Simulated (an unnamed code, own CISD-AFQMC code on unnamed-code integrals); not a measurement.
CHF, SMILES `[CH]F` (lower singlet) (charge 0, multiplicity 1). This singlet lies 0.66 eV below the relaxed triplet at the level composite: frozen-core CCSD(T) with HF/cc-pVQZ and the correlation energy extrapolated as X^-3 from cc-pVTZ and cc-pVQZ, plus CCSDT(Q) minus CCSD(T) in cc-pVDZ // PBE0-D3(BJ)/def2-TZVP (unnamed code).

Cartesian coordinates (Å):
SMILES: [CH]F
```xyz
3

C     -0.1030     0.4988     0.0000
F      0.9967    -0.1954     0.0000
H     -0.8937    -0.3035     0.0000
```
Charge 0, spin multiplicity 1.

Frozen-core correlation energies in cc-pVDZ at a geometry from PBE0-D3(BJ)/def2-TZVP, on an HF energy of -137.76520 Ha (<S^2> = 0.00, restricted and unstable towards unrestricted orbitals). Wave-function levels are from the unnamed code, the walk from an own CISD-AFQMC code on the unnamed code integrals (time step 0.005/Ha, trial state from CCSD amplitudes, largest double 0.09).

```csv
level,correlation energy (mHa)
MP2,-297.4
CCSD,-319.1
CCSD(T),-326.7
CCSDTQ,-328.1
```

### Question
What correlation energy does phaseless AFQMC give, and where does it lie among these levels?

### Answer
-328.0 ± 0.4 mHa (one standard error). AFQMC minus each level: MP2 -30.6 mHa, CCSD -8.9 mHa, CCSD(T) -1.3 mHa, CCSDTQ +0.1 mHa.
